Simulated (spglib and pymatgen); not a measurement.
Ti2Ni: a form to analyse

```yaml
crystal:
  lattice:
    - [0.00000, 5.62187, 5.62187]
    - [5.62187, 0.00000, 5.62187]
    - [5.62187, 5.62187, 0.00000]
  atoms:
    - { symbol: Ti, position: [0.62500, 0.12500, 0.12500] }
    - { symbol: Ti, position: [0.12500, 0.12500, 0.62500] }
    - { symbol: Ti, position: [0.12500, 0.62500, 0.12500] }
    - { symbol: Ti, position: [0.12500, 0.12500, 0.12500] }
    - { symbol: Ti, position: [0.31333, 0.31333, 0.68667] }
    - { symbol: Ti, position: [0.56333, 0.56333, 0.93667] }
    - { symbol: Ti, position: [0.68667, 0.68667, 0.31333] }
    - { symbol: Ti, position: [0.93667, 0.93667, 0.56333] }
    - { symbol: Ti, position: [0.68667, 0.31333, 0.31333] }
    - { symbol: Ti, position: [0.93667, 0.56333, 0.56333] }
    - { symbol: Ti, position: [0.31333, 0.68667, 0.68667] }
    - { symbol: Ti, position: [0.56333, 0.93667, 0.93667] }
    - { symbol: Ti, position: [0.31333, 0.68667, 0.31333] }
    - { symbol: Ti, position: [0.56333, 0.93667, 0.56333] }
    - { symbol: Ti, position: [0.68667, 0.31333, 0.68667] }
    - { symbol: Ti, position: [0.93667, 0.56333, 0.93667] }
    - { symbol: Ni, position: [0.27330, 0.90890, 0.90890] }
    - { symbol: Ni, position: [0.34110, 0.34110, 0.97670] }
    - { symbol: Ni, position: [0.90890, 0.27330, 0.90890] }
    - { symbol: Ni, position: [0.34110, 0.34110, 0.34110] }
    - { symbol: Ni, position: [0.90890, 0.90890, 0.90890] }
    - { symbol: Ni, position: [0.34110, 0.97670, 0.34110] }
    - { symbol: Ni, position: [0.90890, 0.90890, 0.27330] }
    - { symbol: Ni, position: [0.97670, 0.34110, 0.34110] }
```

### Question
Compute the reciprocal basis b1, b2, b3 (a_i·b_j = 2π δ_ij).

### Answer
rows in 1/Å:
```
-0.5588   0.5588   0.5588
 0.5588  -0.5588   0.5588
 0.5588   0.5588  -0.5588
```

Zone volume 0.6980 Å⁻³.

### Question
Reduce the Γ-centred 4×4×4 Monkhorst–Pack mesh by symmetry and time reversal: how many points are left?

### Answer
8 of 64.

### Question
Give a standard band path and its points in this reciprocal basis.

### Answer
Several could match; the one computed here: the path of Hinuma et al. (seekpath, lattice type cF2): Γ–X, X–U, K–Γ, Γ–L, L–W, W–X.

| point | k1 | k2 | k3 |
|---|---|---|---|
| Γ | 0.0000 | 0.0000 | 0.0000 |
| X | 0.5000 | 0.0000 | 0.5000 |
| U | 0.6250 | 0.2500 | 0.6250 |
| K | 0.3750 | 0.3750 | 0.7500 |
| L | 0.5000 | 0.5000 | 0.5000 |
| W | 0.5000 | 0.2500 | 0.7500 |

Structure: Materials Project mp-1808, relaxed with DFT. Analysis: spglib and pymatgen, 0.01 Å.
